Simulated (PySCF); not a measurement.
Gas-phase reaction: H2SiNH + Si2H6 ⇌ trisilylamine

Energies from PySCF, thermal terms from the rigid-rotor harmonic-oscillator model, ideal gas at 1 bar. † marks an energy on the PBE0/def2-TZVP geometry and frequencies; other levels use their own. MP2 freezes the core. 6-31G* has spherical d functions here. All species are closed-shell singlets. B3LYP is the form with VWN-RPA correlation. H2SiNH: computed as isolated molecules; such fragments, hydroxides, amides, oligomers or adducts are transient or little studied in the gas. MP2 isn't extrapolated to the basis-set limit; its ΔH°(298 K) is -322.4 kJ in def2-SVP and -331.9 kJ in def2-TZVPP. The harmonic model lacks anharmonicity and excited electronic states, which grow with temperature; levels with a mode under 35 cm⁻¹ are left out. Internal rotation in Si2H6, trisilylamine is treated as a harmonic vibration of one conformer, which makes the entropy rough.

| level | ΔE electronic, kJ | ΔH°(298 K), kJ | ΔS°(298 K), J/K | ΔG°(1400 K), kJ |
|---|---|---|---|---|
| B3LYP/def2-TZVP† | -298 | -291 | -153 | -82 |
| BLYP/def2-TZVP† | -265 | -257 | -153 | -49 |
| HF/6-31G* | -351 | -342 | -159 | -125 |
| MP2/def2-SVP† | -330 | -322 | -153 | -114 |
| PBE/def2-TZVP† | -279 | -271 | -153 | -63 |
| PBE0/def2-TZVP | -312 | -305 | -153 | -96 |
| ωB97M-V/def2-TZVP† | -337 | -330 | -153 | -121 |
| ωB97X-V/def2-TZVP† | -339 | -332 | -153 | -123 |
ΔH° is lowest at HF/6-31G* and highest at BLYP/def2-TZVP†. No reference value is set beside these.
